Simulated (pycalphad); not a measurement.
All values are pycalphad results on the COST 507 light-alloy database (1999) (1 atm), not direct measurements. The database dates from 1999; later assessments differ in places, in temperatures and in the compounds included. Diffusion is slow at the low end, where real alloys seldom reach equilibrium.

Q: How does the equilibrium phase assembly of Fe-9.44Ti (at.%) change on cooling from 1877 °C to 227 °C?

A: 
| T (°C) | phases above | phases below |
|---|---|---|
| 1388.2 | liquid | bcc + liquid |
| 1299.4 | bcc + liquid | bcc |
| 1267.9 | bcc | bcc + LAVES_C14 |
Changes were sought between steps of 50 K, so a narrower field can be missed.

Database names, with the compositions (at.%) that they take in these runs: LAVES_C14: Fe 67-73 Ti 27-33.
